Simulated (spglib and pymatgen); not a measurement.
Space group R-3m, hexagonal axes (No. 166); a = b = 3.376 Å, c = 16.383 Å, α = β = 90.00°, γ = 120.00°

| atom | site | symmetry | x | y | z |
|---|---|---|---|---|---|
| Na | 3b | -3m | 0.0000 | 0.0000 | 0.5000 |
| Ho | 3a | -3m | 0.0000 | 0.0000 | 0.0000 |
| O | 6c | 3m | 0.0000 | 0.0000 | 0.2621 |

All Na atoms are moved by 0.15 Å along [001], the rest is kept.

**Question.** Give the symmetry of the changed crystal and its independent sites.

**Answer.** Trigonal, point group 3m (order 6, from 12), Pearson symbol hR4. Sites in one of the equivalent settings:

Space group R3m, hexagonal axes (No. 160); a = 3.376 Å, b = 3.376 Å, c = 16.383 Å, α = 90.00°, β = 90.00°, γ = 120.00°

| atom | site | symmetry | x | y | z |
|---|---|---|---|---|---|
| Na | 3a | 3m | 0.0000 | 0.0000 | 0.5092 |
| Ho | 3a | 3m | 0.0000 | 0.0000 | 0.0000 |
| O | 3a | 3m | 0.0000 | 0.0000 | 0.2621 |
| O | 3a | 3m | 0.0000 | 0.0000 | 0.7379 |

Coordinates from mp-1101151 of the Materials Project (computed, not measured). By spglib and pymatgen, symprec 0.01 Å.
